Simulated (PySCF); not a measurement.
Stepwise substitution at one centre (Al H-SiH3). All species are isolated molecules in the gas phase. Strings in code marks are SMILES.

All values below come from PySCF with B3LYP-D3(BJ)/def2-TZVP. B3LYP has the VWN-RPA correlation part, as in Gaussian. Excitations are Tamm–Dancoff values on a coarser integration grid. The basis has no diffuse functions, so Rydberg states are missing or too high.

```tsv
species	S1–T1 gap (TDA) (eV)	HOMO (eV)	T1 excitation (TDA) (eV)	HOMO–LUMO gap (eV)
0 of 3 H replaced by SiH3	–	-8.40	–	6.43
1 of 3 H replaced by SiH3 (`[AlH2][SiH3]`)	0.63	-7.42	3.49	5.12
2 of 3 H replaced by SiH3	0.57	-7.09	2.97	4.51
3 of 3 H replaced by SiH3 (`[SiH3][Al]([SiH3])[SiH3]`)	0.51	-7.12	2.86	4.34
```
